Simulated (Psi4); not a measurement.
cyanogen (C$_{2}$N$_{2}$), singlet, at a GFN2-xTB geometry, atoms displaced at random by about 0.02 Å a coordinate; HF/3-21G (Psi4).

The Psi4 input:
```
memory 2 GB

molecule mol {
0 1
N     0.009184   -0.026061   -1.849887
C     0.031224   -0.008153   -0.719146
C    -0.002462   -0.000786    0.689509
N     0.011312   -0.016476    1.851261
}

set {
  basis 3-21g
  reference rhf
  step_type sd
}

optimize('scf')
print_variables()
```

The log (banner, timings and long lists left out):

```
gradient() will perform analytic gradient computation.

   => Loading Basis Set <=

    Name: 3-21G
    Role: ORBITAL
    Keyword: BASIS

         ---------------------------------------------------------
                                   SCF
               by Justin Turney, Rob Parrish, Andy Simmonett
                          and Daniel G. A. Smith
                              RHF Reference
         ---------------------------------------------------------

  ==> Geometry <==

    Molecular point group: c1
    Full point group: C1

    Geometry (in Angstrom), charge = 0, multiplicity = 1:

       Center              X                  Y                   Z               Mass
    ------------   -----------------  -----------------  -----------------  -----------------
         N           -0.002971312958    -0.012544968034    -1.843418461391    14.003074004430
         C            0.019068687042     0.005363031966    -0.712677461391    12.000000000000
         C           -0.014617312958     0.012730031966     0.695977538609    12.000000000000
         N           -0.000843312958    -0.002959968034     1.857729538609    14.003074004430

  Running in c1 symmetry.

  Rotational constants: A =   1635.22495  B =      0.15634  C =      0.15634 [cm^-1]
  Rotational constants: A = 49022810.67450  B =   4687.04806  C =   4686.92380 [MHz]
  Nuclear repulsion =   76.701000161088800

  Charge       = 0
  Multiplicity = 1
  Electrons    = 26
  Nalpha       = 13
  Nbeta        = 13

  ==> Algorithm <==

  SCF Algorithm Type is DF.
  DIIS enabled.
  MOM disabled.
  Fractional occupation disabled.
  Guess Type is SAD.
  Energy threshold   = 1.00e-08
  Density threshold  = 1.00e-08
  Integral threshold = 1.00e-12

  ==> Primary Basis <==

  Basis Set: 3-21G
    Blend: 3-21G
    Number of shells: 20
    Number of basis functions: 36
    Number of Cartesian functions: 36
    Spherical Harmonics?: false
    Max angular momentum: 1

   => Loading Basis Set <=

    Name: (3-21G AUX)
    Role: JKFIT
    Keyword: DF_BASIS_SCF

  ==> Integral Setup <==

  SCF_SUBTYPE=INCORE selected. In-core MEM_DF algorithm will be used.
  Using in-core AOs.

  ==> MemDFJK: Density-Fitted J/K Matrices <==

    J tasked:                   Yes
    K tasked:                   Yes
    wK tasked:                   No
    Algorithm:                 Core
    Schwarz Cutoff:           1E-12
    Mask sparsity (%):       2.9321
    Fitting Condition:        1E-10

   => Auxiliary Basis Set <=

  Basis Set: (3-21G AUX)
    Blend: DEF2-UNIVERSAL-JKFIT
    Number of shells: 100
    Number of basis functions: 364
    Number of Cartesian functions: 364
    Spherical Harmonics?: false
    Max angular momentum: 4

  Minimum eigenvalue in the overlap matrix is 2.9240253045E-03.
  Reciprocal condition number of the overlap matrix is 8.6324746737E-04.
    Using symmetric orthogonalization.

  ==> Pre-Iterations <==

  SCF Guess: Superposition of Atomic Densities via on-the-fly atomic UHF (no occupation information).

   -------------------------
    Irrep   Nso     Nmo
   -------------------------
     A         36      36
   -------------------------
    Total      36      36
   -------------------------

  ==> Iterations <==

                           Total Energy        Delta E     RMS |[F,P]|

   @DF-RHF iter SAD:  -182.35476157379856   -1.82355e+02   0.00000e+00
   @DF-RHF iter   1:  -183.47036085629216   -1.11560e+00   1.17546e-02 DIIS/ADIIS
   @DF-RHF iter   2:  -183.47359734855405   -3.23649e-03   1.28327e-02 DIIS/ADIIS
   @DF-RHF iter   3:  -183.55896616841846   -8.53688e-02   6.44865e-04 DIIS/ADIIS
   @DF-RHF iter   4:  -183.55942773200863   -4.61564e-04   2.26715e-04 DIIS/ADIIS
   @DF-RHF iter   5:  -183.55945872645256   -3.09944e-05   9.52995e-05 DIIS
   @DF-RHF iter   6:  -183.55946545665628   -6.73020e-06   1.90390e-05 DIIS
   @DF-RHF iter   7:  -183.55946578580304   -3.29147e-07   4.42327e-06 DIIS
   @DF-RHF iter   8:  -183.55946580127133   -1.54683e-08   6.86892e-07 DIIS
   @DF-RHF iter   9:  -183.55946580176035   -4.89024e-10   1.51966e-07 DIIS
   @DF-RHF iter  10:  -183.55946580180193   -4.15810e-11   6.95051e-08 DIIS
   @DF-RHF iter  11:  -183.55946580182072   -1.87867e-11   3.33032e-08 DIIS
   @DF-RHF iter  12:  -183.55946580182751   -6.79279e-12   1.23399e-08 DIIS
   @DF-RHF iter  13:  -183.55946580182814   -6.25278e-13   3.06220e-09 DIIS
  Energy and wave function converged.

  ==> Post-Iterations <==

    Orbital Energies [Eh]
    ---------------------

    Doubly Occupied:

[...]
      13A     -0.497968

    Virtual:

[...]
    Final Occupation by Irrep:
              A
    DOCC [    13 ]
    NA   [    13 ]
    NB   [    13 ]

  @DF-RHF Final Energy:  -183.55946580182814

   => Energetics <=

    Nuclear Repulsion Energy =             76.7010001610887997
    One-Electron Energy =                -398.9025155982025694
    Two-Electron Energy =                 138.6420496352856162
    Total Energy =                       -183.5594658018281393

Computation Completed

Properties will be evaluated at   0.000000,   0.000000,   0.000000 [a0]

Properties computed using the SCF density matrix

 Multipole Moments:

 ------------------------------------------------------------------------------------
     Multipole            Electronic (a.u.)      Nuclear  (a.u.)        Total (a.u.)
 ------------------------------------------------------------------------------------

 L = 1.  Multiply by 2.5417464519 to convert [e a0] to [Debye]
 Dipole X            :          0.0044738            0.0000111            0.0044849
 Dipole Y            :          0.0132472            0.0000450            0.0132923
 Dipole Z            :         -0.0042705           -0.0000416           -0.0043120
 Magnitude           :                                                    0.0146762

 ------------------------------------------------------------------------------------

         ------------------------------------------------------------
[...]
  @DF-RHF Final Energy:  -183.56286041918207
    Total Energy =                       -183.5628604191820727
  @DF-RHF Final Energy:  -183.56286113491288
    Total Energy =                       -183.5628611349128789
  @DF-RHF Final Energy:  -183.56285349593171
    Total Energy =                       -183.5628534959317051
  @DF-RHF Final Energy:  -183.56286027861194
    Total Energy =                       -183.5628602786119359
  @DF-RHF Final Energy:  -183.56286144737248
    Total Energy =                       -183.5628614473724838
  @DF-RHF Final Energy:  -183.56286201232632
    Total Energy =                       -183.5628620123263204
  @DF-RHF Final Energy:  -183.56286228495549
    Total Energy =                       -183.5628622849554858
[...]
                       Andy Simmonett, and Alex Sokolov
         ------------------------------------------------------------

  ==> Geometry <==

    Molecular point group: c1
    Full point group: C1

    Geometry (in Angstrom), charge = 0, multiplicity = 1:

       Center              X                  Y                   Z               Mass
    ------------   -----------------  -----------------  -----------------  -----------------
         N            0.004152783212    -0.006014831688    -1.822396806027    14.003074004430
         C            0.002320664524    -0.001298370809    -0.683894695410    12.000000000000
         C           -0.001937558738     0.002831637150     0.683975862746    12.000000000000
         N           -0.004481087513     0.004700891900     1.822327249298    14.003074004430

  Nuclear repulsion =   77.822320914450529

  ==> Basis Set <==

  Basis Set: 3-21G
    Blend: 3-21G
    Number of shells: 20
    Number of basis functions: 36
    Number of Cartesian functions: 36
    Spherical Harmonics?: false
    Max angular momentum: 1

  ==> DFJKGrad: Density-Fitted SCF Gradients <==

    Gradient:                    1
    J tasked:                  Yes
    K tasked:                  Yes
    wK tasked:                  No
    Integrals threads:           1
    Schwarz Cutoff:          1E-12
    Fitting Condition:       1E-10

   => Auxiliary Basis Set <=

  Basis Set: (3-21G AUX)
    Blend: DEF2-UNIVERSAL-JKFIT
    Number of shells: 100
    Number of basis functions: 364
    Number of Cartesian functions: 364
    Spherical Harmonics?: false
    Max angular momentum: 4

  -Total Gradient:
     Atom            X                  Y                   Z
    ------   -----------------  -----------------  -----------------
       1       -0.000113629303    -0.000066787256    -0.000177435088
       2        0.000271564448     0.000049946406     0.000177301722
       3       -0.000234417759     0.000103599305     0.000280636554
       4        0.000076482615    -0.000086758455    -0.000280503188

    			-----------------------------------------

    			 OPTKING 3.0: for geometry optimizations

    			     By R.A. King, Bethel University

    			        with contributions from

    			    A.V. Copan, J. Cayton, A. Heide

    			-----------------------------------------

	                            ===> Fragment 1 <==

	 Z (Atomic Numbers)          Masses                          Geom
	       7.000000            14.003074          0.00784762 -0.01136638 -3.44383086
	       6.000000            12.000000          0.00438542 -0.00245357 -1.29237367
	       6.000000            12.000000         -0.00366146  0.00535102  1.29252706
	       7.000000            14.003074         -0.00846803  0.00888340  3.44369941

	 - Coordinate -           - BOHR/RAD -       - ANG/DEG -
	 R(1,2)           =         2.151478           1.138513
	 R(2,3)           =         2.584925           1.367883
	 R(3,4)           =         2.151181           1.138356
	 L(1,2,3)         =         3.139716         179.892453
	 l(1,2,3)         =         3.141593         180.000000
	 L(2,3,4)         =         3.139959         179.906401
	 l(2,3,4)         =         3.141593         180.000000

	        --- Internal Coordinate Step in ANG or DEG, aJ/ANG or AJ/DEG ---
	-------------------------------------------------------------------------------
	           Coordinate      Previous         Force          Change          New
	           ----------      --------        ------          ------        ------
	               R(1,2)       1.13851       -0.00146       -0.00009       1.13842
	               R(2,3)       1.36788       -0.00001       -0.00000       1.36788
	               R(3,4)       1.13836        0.00231        0.00015       1.13850
	             L(1,2,3)     179.89245        0.00002        0.01612     179.90858
	             l(1,2,3)     180.00000        0.00000        0.00188     180.00188
	             L(2,3,4)     179.90640        0.00002        0.01400     179.92040
	             l(2,3,4)     180.00000       -0.00000       -0.00216     179.99784
	-------------------------------------------------------------------------------

	                                 ==> Convergence Check <==

	Measures of convergence in internal coordinates in au.

	Criteria marked as inactive (o), active & met (*), and active & unmet ( ).

	----------------------------------------------------------------------------------------------
	   Step    Total Energy     Delta E     Max Force     RMS Force      Max Disp      RMS Disp
	----------------------------------------------------------------------------------------------
	  Convergence Criteria     1.00e-06 *    3.00e-04 *             o    1.20e-03 *             o
	----------------------------------------------------------------------------------------------
	    19    -183.56286228   -2.73e-07 *    2.81e-04 *    1.90e-04 o    2.81e-04 *    1.90e-04 o  ~
	----------------------------------------------------------------------------------------------

Next Geometry in Ang
	Fragment 1 (Ang)

	    N   0.0042047411  -0.0059244742  -1.8223638039
	    C   0.0022210228  -0.0013836945  -0.6839551773
	    C  -0.0018842957   0.0027300781   0.6839155395
	    N  -0.0044866667   0.0047974172   1.8224150524

    Final optimized geometry and variables:
    Molecular point group: c1
    Full point group: C1

    Geometry (in Angstrom), charge = 0, multiplicity = 1:

    N            0.004152783212    -0.006014831688    -1.822396806027
    C            0.002320664524    -0.001298370809    -0.683894695410
    C           -0.001937558738     0.002831637150     0.683975862746
    N           -0.004481087513     0.004700891900     1.822327249298

  Variable Map:
  ----------------------------------------------------------------------------
[...]
  Array Variable Map:
  ----------------------------------------------------------------------------
[...]
Optimizer: Optimization complete!
```
